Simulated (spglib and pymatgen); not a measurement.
SrEuNbVO6: a form to analyse

A powder of SrEuNbVO6 is cubic.

Simulated powder pattern, Cu Kα, λ = 1.54184 Å (kinematic, ideal powder, no thermal factors, no anomalous dispersion; the 18 strongest lines at most, above 1 %, up to 2θ = 90°):

| 2θ (°) | I/Imax (%) |
|---|---|
| 19.15 | 11 |
| 22.15 | 2.9 |
| 31.52 | 100 |
| 37.15 | 6.4 |
| 38.87 | 11 |
| 45.18 | 34 |
| 49.50 | 2.9 |
| 50.87 | 2.0 |
| 56.13 | 39 |
| 59.87 | 2.2 |
| 65.82 | 20 |
| 69.25 | 2.2 |
| 70.37 | 1.2 |
| 74.81 | 17 |
| 79.15 | 3.3 |
| 83.43 | 6.6 |
| 86.61 | 1.3 |

Assign Miller indices and find the cell.

With 1/d² = (h² + k² + l²)/a², the values of sin²θ stand in the ratios 3 : 4 : 8 : 11 : 12 : 16 : 19 : 20 : 24 : 27 : 32 : 35 : 36 : 40 : 44 : 48 : 51. Centring F, a = b = c = 8.0270 Å, α = β = γ = 90.00°. Lines: 19.15° (111), 22.15° (200), 31.52° (220), 37.15° (311), 38.87° (222), 45.18° (400), 49.50° (331), 50.87° (420), 56.13° (422), 59.87° (511)+(333), 65.82° (440), 69.25° (531), 70.37° (442)+(600), 74.81° (620), 79.15° (622), 83.43° (444), 86.61° (551)+(711). The structure behind the pattern has space group F-43m (No. 216); the lines alone need not fix it.

Structure: Materials Project mp-1521910, relaxed with DFT. Analysis: spglib and pymatgen, 0.01 Å.
